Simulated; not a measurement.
Space group Pm-3m (No. 221); a = b = c = 3.9560 Å, α = β = γ = 90.00°

| atom | site | symmetry | x | y | z |
|---|---|---|---|---|---|
| Li | 1a | m-3m | 0.0000 | 0.0000 | 0.0000 |
| Nb | 1b | m-3m | 0.5000 | 0.5000 | 0.5000 |
| O | 3c | 4/mm.m | 0.0000 | 0.5000 | 0.5000 |

### Question
List all atoms of the conventional cell.

### Answer
5 atoms, in fractional coordinates:

```tsv
atom	x	y	z
Li	0.0000	0.0000	0.0000
Nb	0.5000	0.5000	0.5000
O	0.0000	0.5000	0.5000
O	0.5000	0.0000	0.5000
O	0.5000	0.5000	0.0000
```

Cell and atoms are relaxed ones (PBE, not spin-polarised, no dispersion term). This is a model phase: the elements were set into a structure type, and it need not exist. Worked out with spglib and pymatgen to 0.01 Å.
